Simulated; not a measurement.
Input:

Input for the program:
```yaml
crystal:
  periodic: [false, false, false]
  atoms:
    - {symbol: Si, position_ang: [-0.20671140, -0.10506539, 0.24730901]}
    - {symbol: C, position_ang: [-1.10437061, -0.72690390, 1.68273219]}
    - {symbol: C, position_ang: [1.05423399, 1.24998126, 0.78126411]}
    - {symbol: C, position_ang: [0.84953425, -1.50974924, -0.54229173]}
    - {symbol: C, position_ang: [-0.90176832, 0.73448865, -1.39962893]}
    - {symbol: H, position_ang: [-1.65234211, 0.02588428, 2.26132363]}
    - {symbol: H, position_ang: [-1.77663750, -1.57208951, 1.49248528]}
    - {symbol: H, position_ang: [1.68401646, 0.89590978, 1.59273621]}
    - {symbol: H, position_ang: [1.70732929, 1.57478754, -0.02780782]}
    - {symbol: H, position_ang: [0.52499709, 2.12832257, 1.14490635]}
    - {symbol: H, position_ang: [1.48729255, -1.98120317, 0.20056101]}
    - {symbol: H, position_ang: [0.19839733, -2.28321983, -0.94421010]}
    - {symbol: H, position_ang: [1.48685184, -1.16515870, -1.35569376]}
    - {symbol: H, position_ang: [-1.58160942, 0.05339559, -1.91526566]}
    - {symbol: H, position_ang: [-1.48031858, 1.62772967, -1.15643546]}
    - {symbol: H, position_ang: [-0.14022186, 1.03398400, -2.12295714]}
basis:
  gaussian:
    orbitals: def2-TZVP
hamiltonian:
  xc: b3lyp
  dispersion: d3bj
total_charge: -1
relax: {f_tol: 0.002, max_steps: 150}
```

What final total energy does it print?

-448.66684 Eh (B3LYP-D3(BJ)/def2-TZVP). The basis has 227 functions.

It need not be the lowest isomer of its formula. Whether it binds its extra electron was not tested at this geometry.
